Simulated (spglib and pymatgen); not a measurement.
Total pair distribution g(r) of the ideal crystal, all pairs weighted alike, broadened by a Gaussian of σ = 0.08 Å:

```
r (Å) | g(r)
      0.6 |  0.00
      0.7 |  0.02
      0.8 | ##### 0.42
      0.9 | ######################### 2.18
      1.0 | ########################### 2.41
      1.1 | ###### 0.57
      1.2 |  0.03
      1.3 |  0.00
      1.4 |  0.00
      1.5 |  0.00
      1.6 |  0.02
      1.7 | ### 0.26
      1.8 | ######### 0.76
      1.9 | ####### 0.59
      2.0 | ############ 1.08
      2.1 | #################### 1.78
      2.2 | ########### 0.98
      2.3 | ########## 0.84
      2.4 | ######## 0.75
      2.5 | ####### 0.58
      2.6 | ######## 0.74
      2.7 | ############### 1.31
      2.8 | ############# 1.12
      2.9 | ###### 0.50
      3.0 | ######## 0.72
      3.1 | ########################## 2.27
      3.2 | ############################## 2.66
      3.3 | ################# 1.52
      3.4 | ################ 1.43
      3.5 | ############### 1.29
      3.6 | ######### 0.79
      3.7 | ####### 0.63
      3.8 | ########## 0.84
      3.9 | ####### 0.60
      4.0 | ##### 0.45
      4.1 | ######## 0.69
      4.2 | ########### 0.93
      4.3 | ########## 0.93
      4.4 | ###### 0.56
      4.5 | #### 0.36
      4.6 | ####### 0.61
      4.7 | ########### 1.00
      4.8 | ############# 1.14
      4.9 | ############### 1.30
      5.0 | ############# 1.17
      5.1 | ########### 1.00
      5.2 | ############## 1.20
      5.3 | ############# 1.12
      5.4 | ################ 1.44
      5.5 | ################### 1.72
      5.6 | ################# 1.53
      5.7 | ################ 1.40
      5.8 | ######### 0.78
      5.9 | ######## 0.69
      6.0 | ####### 0.59
```

### Question
Pick the candidate that matches the pair distribution.
A. CaH2O2, C2 (No. 5), a = 6.3170 Å, b = 3.5914 Å, c = 5.0112 Å, α = γ = 90.00°, β = 97.25°
B. NiH2O2, C2 (No. 5), a = 5.4763 Å, b = 3.1648 Å, c = 4.7322 Å, α = γ = 90.00°, β = 96.52°
C. CdH2O2, C2 (No. 5), a = 6.2376 Å, b = 3.5384 Å, c = 4.8052 Å, α = γ = 90.00°, β = 95.12°

### Answer
B, NiH2O2, C2 (No. 5), a = 5.4763 Å, b = 3.1648 Å, c = 4.7322 Å, α = γ = 90.00°, β = 96.52°

Other candidates: CdH2O2, DFT-relaxed, Materials Project mp-625565; CaH2O2, DFT-relaxed, Materials Project mp-626644.

Structure: Materials Project mp-625074, relaxed with DFT. (spglib and pymatgen; tolerance 0.01 Å.)
